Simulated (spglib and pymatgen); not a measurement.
## Na₃FeSiCO₇: a form to analyse

Given:

```
Na3FeSiCO7
1.0
    5.25421     0.00000     0.00000
    0.00000     6.61272     0.00000
   -0.10532     0.00000     9.01169
Na Fe Si C O
6 2 2 2 14
Direct
  0.76220   0.75000   0.91220
  0.23780   0.25000   0.08780
  0.25610   0.99220   0.73440
  0.74390   0.00780   0.26560
  0.74390   0.49220   0.26560
  0.25610   0.50780   0.73440
  0.79010   0.25000   0.64450
  0.20990   0.75000   0.35550
  0.70690   0.75000   0.57990
  0.29310   0.25000   0.42010
  0.73350   0.25000   0.93760
  0.26650   0.75000   0.06240
  0.29190   0.75000   0.92000
  0.70810   0.25000   0.08000
  0.95820   0.25000   0.87790
  0.04180   0.75000   0.12210
  0.53520   0.25000   0.84920
  0.46480   0.75000   0.15080
  0.77470   0.94890   0.68340
  0.22530   0.05110   0.31660
  0.22530   0.44890   0.31660
  0.77470   0.55110   0.68340
  0.39670   0.75000   0.54300
  0.60330   0.25000   0.45700
  0.14080   0.25000   0.57770
  0.85920   0.75000   0.42230
```

### Question
Find the space group, the conventional cell and the occupied Wyckoff positions.

### Answer
Monoclinic, point group 2/m, Pearson symbol mP26; the primitive cell holds 26 atoms. Sites, in one of the equivalent choices of origin:

Space group P2₁/m (No. 11); a = 5.2542 Å, b = 6.6127 Å, c = 9.0123 Å, α = γ = 90.00°, β = 90.67°

```csv
atom,site,symmetry,x,y,z
Na,2e,m,0.2378,0.2500,0.0878
Na,4f,1,0.7439,0.0078,0.2656
Fe,2e,m,0.2099,0.7500,0.3555
Si,2e,m,0.2931,0.2500,0.4201
C,2e,m,0.2665,0.7500,0.0624
O,2e,m,0.7081,0.2500,0.0800
O,2e,m,0.0418,0.7500,0.1221
O,2e,m,0.4648,0.7500,0.1508
O,4f,1,0.2253,0.0511,0.3166
O,2e,m,0.6033,0.2500,0.4570
O,2e,m,0.1408,0.2500,0.5777
```

Structure: Materials Project mp-771204, relaxed with DFT. Worked out with spglib and pymatgen to 0.01 Å.
